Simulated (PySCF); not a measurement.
Gas-phase reaction: SnH3Cl + 3 Cl ⇌ SnCl4 + 3 H

Computed with PySCF and rigid-rotor harmonic-oscillator thermochemistry at 1 bar. † marks an energy on the PBE0/def2-TZVP geometry and frequencies; other levels use their own. MP2 freezes the core. Open shells (unrestricted): Cl (multiplicity 2), H (multiplicity 2); the rest are closed-shell singlets. Spin-orbit splitting is ignored; it lowers the true energy and changes the entropy of Cl. Sn: scalar-relativistic def2 core potential, no spin-orbit coupling. SnH3Cl: computed as isolated molecules; such fragments, hydroxides, amides, oligomers or adducts are transient or little studied in the gas. MP2 isn't extrapolated to the basis-set limit.

MP2/def2-TZVPP† gives ΔH°(298 K) = -256 kJ.

Task: What do MP2/def2-SVP†, ωB97X-V/def2-TZVP†, PBE0/def2-TZVP give?

Result: MP2/def2-SVP†: -215 kJ; ωB97X-V/def2-TZVP†: -199 kJ; PBE0/def2-TZVP: -213 kJ. For scale, ΔH°(298 K) is -256 kJ at this level, -205 kJ at ωB97M-V/def2-TZVP†, and runs from -283 to -34 kJ over the 18 levels computed.
